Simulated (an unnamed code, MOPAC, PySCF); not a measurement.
Reaction (SMILES): COB(C)C [methoxy(dimethyl)borane] + H+ -> C[OH+]B(C)C (at O, the best of the heteroatom sites tried; carbon was not tried)

Wanted: proton affinity (enthalpy at 298 K), in kcal/mol. Positive where the reaction releases energy. Set-up: PM7 with its own dispersion and hydrogen-bond terms; six Cartesian d functions in 6-31G* and its kin unless marked 5d; no spin-orbit coupling; 6-311+G** with 5d; no dispersion term unless named; non-relativistic; valence correlation only. CBS marks a two-point X^-3 extrapolation of the correlation energy; Hartree-Fock from the larger set. Ab initio and DFT rows: single points at B3LYP-D3(BJ) geometries (unnamed code), with unscaled harmonic terms from B3LYP/6-31G* (unnamed code) at its own minima. Semi-empirical rows: MOPAC heats of formation at their own minima for 298 K, the proton's as measured.

Coupled cluster (unnamed code) is a level with limits of its own, used here on species with T1 under 0.025 (0.045 for open shells) and stable references: CCSD(T)/CBS(cc-pVTZ,cc-pVQZ).

Value to compare with, CCSD(T)/CBS(cc-pVTZ,cc-pVQZ) (unnamed code): 190.5 kcal/mol.

| level | program | proton affinity (enthalpy at 298 K) (kcal/mol) | difference |
|---|---|---|---|
| PM6 | MOPAC | 190.0 | -0.5 |
| PM7 | MOPAC | 185.8 | -4.7 |
| HF/STO-3G | unnamed code | 241.6 | 51.1 |
| HF/3-21G | unnamed code | 203.6 | 13.1 |
| PBE/STO-3G | unnamed code | 229.6 | 39.1 |
| B3LYP/3-21G | unnamed code | 198.6 | 8.1 |
| B3LYP/6-31+G* | unnamed code | 187.7 | -2.8 |
| M06-2X/6-311+G** | PySCF | 189.8 | -0.7 |
| MP2/STO-3G | unnamed code | 240.8 | 50.3 |
| PBE/def2-TZVPD | unnamed code | 189.3 | -1.2 |
| wB97M-V/def2-TZVPD | unnamed code | 188.3 | -2.2 |
| wB97X-V/def2-TZVPD | unnamed code | 191.3 | 0.8 |

Among the 9 habitual levels, HF/STO-3G lies farthest from CCSD(T)/CBS(cc-pVTZ,cc-pVQZ) (unnamed code) (51.1 kcal/mol); 5 of 9 lie above it, and their mean absolute difference is 18.9 kcal/mol, the median 8.1. One case shows no general order.

The levels are drawn from those run, B3LYP/6-31G* more often than the rest, none by its result; left out are runs that failed, that the program found above a lower state of the same kind, or whose <S^2> lies over 0.5 above the pure value.
